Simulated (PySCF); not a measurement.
Gas-phase reaction: Sn(OH)2 + 2 HO2 = SnO2 + 2 H2O2

Method: PySCF energies plus ideal-gas RRHO corrections (1 bar). S°(298 K) at PBE0/def2-TZVP differs from the NASA 1993 table for H2O2 (-8 J/mol/K); whether the harmonic model or the table's entry is off was not settled. † marks an energy on the PBE0/def2-TZVP geometry and frequencies. Open shells (unrestricted): HO2 (multiplicity 2); the rest are closed-shell singlets. B3LYP is the form with VWN-RPA correlation. Sn: scalar-relativistic def2 core potential, no spin-orbit coupling. No R ln 2 is added for the mirror-image form of H2O2. Sn(OH)2, SnO2: computed as isolated molecules; such fragments, hydroxides, amides, oligomers or adducts are transient or little studied in the gas. The harmonic model lacks anharmonicity and excited electronic states, which grow with temperature; levels with a mode under 35 cm⁻¹ are left out. Internal rotation in Sn(OH)2, H2O2 is treated as a harmonic vibration of one conformer, which makes the entropy rough.

```
level               ΔE electronic, kJ  ΔH°(298 K), kJ  ΔS°(298 K), J/K  ΔG°(800 K), kJ
------------------  -----------------  --------------  ---------------  --------------
B3LYP/def2-TZVP†                  163             174              -43             209
BLYP/def2-TZVP†                   126             136              -43             172
HF/def2-TZVP†                     370             380              -43             416
M06-2X/def2-TZVP†                 164             174              -43             210
PBE/def2-TZVP†                    122             132              -43             168
r2SCAN/def2-TZVP†                 154             164              -43             200
ωB97M-V/def2-TZVP†                168             179              -43             214
```
ΔH° is lowest at PBE/def2-TZVP† and highest at HF/def2-TZVP†. No reference value is set beside these.
